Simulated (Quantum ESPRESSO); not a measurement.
# Cs2LiBiCl6: field gradients at the nuclei

```yaml
crystal:
  lattice:
    - [0.00000, 5.37776, 5.37776]
    - [5.37776, 0.00000, 5.37776]
    - [5.37776, 5.37776, 0.00000]
  atoms:
    - { symbol: Cs, position: [0.75000, 0.75000, 0.75000] }
    - { symbol: Cs, position: [0.25000, 0.25000, 0.25000] }
    - { symbol: Li, position: [0.50000, 0.50000, 0.50000] }
    - { symbol: Bi, position: [0.00000, 0.00000, 0.00000] }
    - { symbol: Cl, position: [0.74627, 0.25373, 0.25373] }
    - { symbol: Cl, position: [0.25373, 0.74627, 0.74627] }
    - { symbol: Cl, position: [0.25373, 0.74627, 0.25373] }
    - { symbol: Cl, position: [0.74627, 0.25373, 0.74627] }
    - { symbol: Cl, position: [0.25373, 0.25373, 0.74627] }
    - { symbol: Cl, position: [0.74627, 0.74627, 0.25373] }
```
The geometry is a computed Materials Project entry, not a measured one. It is Cs2LiBiCl6 in Fm-3m; whether this form has been observed was not checked. Stability against distortions was not tested.

Principal values are ordered |Vxx| ≤ |Vyy| ≤ |Vzz|, η = (Vxx − Vyy)/Vzz, and C_Q = eQVzz/h is given by its size. Cores are frozen. Against all-electron runs on small test molecules, this scheme's |Vzz| missed by −3 to −9 % on Cl. The structure is static (0 K, no zero-point motion).

Quadrupole moments taken as inputs (sizes, barn, from the tables of PySCF and pymatgen): ¹³³Cs 0.00343, ⁷Li 0.0401, ²⁰⁹Bi 0.516, ³⁵Cl 0.0817.

Task: What do the calculations give at each independent site (field gradients by the PAW reconstruction of the field gradient on a scalar-relativistic PBE ground state (a modified build of Quantum ESPRESSO, JTH datasets), 25 Ha, k-mesh 4×4×4 through Γ)?

Result: 
| site | site symmetry | Vzz (10²¹ V/m²) | η_Q | ∣C_Q∣ (MHz) |
|---|---|---|---|---|
| Cs (atoms 1, 2) | -43m | 0 | – | 0 (¹³³Cs) |
| Li (atom 3) | m-3m | 0 | – | 0 (⁷Li) |
| Bi (atom 4) | m-3m | 0 | – | 0 (²⁰⁹Bi) |
| Cl (atoms 5, 6, 7, 8, 9, 10) | 4mm | 10.63 | 0.00 | 21.0 (³⁵Cl) |
